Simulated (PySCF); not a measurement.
SiH2I2, SMILES I[SiH2]I.

Coordinates come from a B3LYP-D3(BJ)/def2-SVP optimisation. The isomer is the one that the SMILES or the coordinates give; other isomers of the formula were not compared. The def2 effective core potentials stand for the cores of I; spin–orbit coupling is left out.

Method: TDDFT-B3LYP/def2-SVPD run with PySCF.

Vertical excitations. Isolated molecule, no solvent. State labels are in the subgroup C2v.

```csv
state,symmetry,energy (eV),λ (nm),f,main pairs
S1,B1,4.72,262,0.051,HOMO→LUMO 96 %
S2,B2,4.74,262,0.006,HOMO−1→LUMO 99 %
S3,A2,4.80,258,0.000,HOMO−2→LUMO 99 %
S4,A1,5.04,246,0.005,HOMO−3→LUMO 98 %
S5,A1,5.62,221,0.013,HOMO→LUMO+1 97 %
S6,A2,5.72,217,0.000,HOMO−1→LUMO+1 99 %
S7,B2,5.82,213,0.012,HOMO−2→LUMO+1 99 %
S8,B1,6.12,203,0.026,HOMO−3→LUMO+1 90 %
S9,B1,6.49,191,0.045,HOMO→LUMO+2 94 %
S10,B2,6.66,186,0.038,HOMO−1→LUMO+2 98 %
T1,B1,4.21,294,0,HOMO→LUMO 98 %
T2,B2,4.40,282,0,HOMO−1→LUMO 95 %
T3,A2,4.47,278,0,HOMO−2→LUMO 94 %
T4,A1,4.65,266,0,HOMO−3→LUMO 93 %
```
Triplets are in the Tamm–Dancoff approximation, which puts them higher than full response would, so one can lie above its singlet here.
